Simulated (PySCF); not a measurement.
Gas-phase reaction: AlF₂ + 2 Al₂O ⇌ 2 FO + 5 Al

Method: PySCF energies plus ideal-gas RRHO corrections (1 bar). 'Table' is the NASA 1993 thermochemical table (part measured, part estimated). After a fit of one offset per element over all species, the range-separated, M06-2X, PBE0/def2-QZVP and CCSD(T)/def2-TZVPP enthalpies, where run, lie to one side of the table for AlF₂ (+60 kJ/mol), Al₂O (-34 kJ/mol): a fault of the table's entry, another state or a shared error of the levels is possible; this was not checked at source. S°(298 K) at PBE0/def2-TZVP differs from the NASA 1993 table for Al₂O (+6 J/mol/K); whether the harmonic model or the table's entry is off was not settled. † marks an energy on the PBE0/def2-TZVP geometry and frequencies; other levels use their own. CCSD(T) freezes the core. Open shells (unrestricted): AlF₂ (multiplicity 2), FO (multiplicity 2, electronic degeneracy 4), Al (multiplicity 2, electronic degeneracy 6); the rest are closed-shell singlets. Spin-orbit splitting is ignored; it lowers the true energy and changes the entropy of FO, Al. CCSD(T) isn't extrapolated to the basis-set limit; its ΔH°(298 K) is 2660.9 kJ in def2-SVP and 2747.4 kJ in def2-TZVPP. The harmonic model lacks anharmonicity and excited electronic states, which grow with temperature; levels with a mode under 35 cm⁻¹ are left out. Soft modes under 120 cm⁻¹ make the harmonic entropy rough for Al₂O. The table's entry may be an old estimate for AlF₂, Al₂O, FO (not checked at source). Warning, large T1 diagnostic: Al₂O (CCSD(T)/def2-SVP†).

ΔH° and ΔS° at 298 K: table 2851 kJ, 487 J/K; CCSD(T)/def2-SVP† 2661 kJ, 476 J/K; CCSD(T)/def2-TZVPP† 2747 kJ, 476 J/K; HF/def2-TZVP† 2445 kJ, 476 J/K; PBE/def2-SVP 2614 kJ, 475 J/K; PBE/def2-TZVP† 2646 kJ, 476 J/K.

Problem. With the heat capacities included, give log10 K at 600, 800, 1600, 1800, 2500 K for each.

Solution. 
| T (K) | table | CCSD(T)/def2-SVP† | CCSD(T)/def2-TZVPP† | HF/def2-TZVP† | PBE/def2-SVP | PBE/def2-TZVP† |
|---|---|---|---|---|---|---|
| 600 | -222.6 | -206.7 | -214.3 | -187.9 | -202.7 | -205.4 |
| 800 | -160.5 | -148.8 | -154.4 | -134.7 | -145.7 | -147.8 |
| 1600 | -67.3 | -61.9 | -64.7 | -54.8 | -60.3 | -61.4 |
| 1800 | -57.0 | -52.2 | -54.7 | -45.9 | -50.9 | -51.8 |
| 2500 | -33.8 | -30.6 | -32.4 | -26.1 | -29.6 | -30.3 |
Ten kJ in ΔG° is worth 0.87 decades in K at 600 K and 0.21 at 2500 K. Holding ΔH° and ΔS° at their 298 K values would give -34.1 (table), -30.8 (CCSD(T)/def2-SVP†), -32.6 (CCSD(T)/def2-TZVPP†) at 2500 K.
